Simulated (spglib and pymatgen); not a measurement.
**Zn2SeS in R3m**

```cif
data_S3Se3Zn6
_chemical_formula_sum 'Zn6 Se3 S3'
_space_group_name_H-M_alt 'R3m :H'
_space_group_IT_number 160
_space_group_name_Hall 'R 3 -2"'
_cell_length_a 3.90750
_cell_length_b 3.90750
_cell_length_c 19.15096
_cell_angle_alpha 90.000
_cell_angle_beta 90.000
_cell_angle_gamma 120.000
loop_
_atom_site_label
_atom_site_type_symbol
_atom_site_symmetry_multiplicity
_atom_site_Wyckoff_symbol
_atom_site_fract_x
_atom_site_fract_y
_atom_site_fract_z
_atom_site_occupancy
Zn1 Zn 3 a 0.00000 0.00000 0.99626 1
Zn2 Zn 3 a 0.00000 0.00000 0.50363 1
Se1 Se 3 a 0.00000 0.00000 0.37548 1
S1 S 3 a 0.00000 0.00000 0.87465 1
```

Q: Describe the stacking of atomic layers parallel to (100) and the surface mesh of an ideal cut.

A: Surface mesh 3.907 Å × 19.151 Å, angle 90.0°, area 74.83 Å². The stacking repeats (up to a lateral shift) every 1.128 Å. Layers (atoms within 0.1 Å grouped), per mesh:

| layer | height (Å) | atoms | gap to next (Å) |
|---|---|---|---|
| 1 | 0.00 | S Se Zn2 | 1.13 |

The structure is the DFT-relaxed one (GGA, GGA+U or r2SCAN) of Materials Project entry mp-1215446. Worked out with spglib and pymatgen to 0.01 Å.
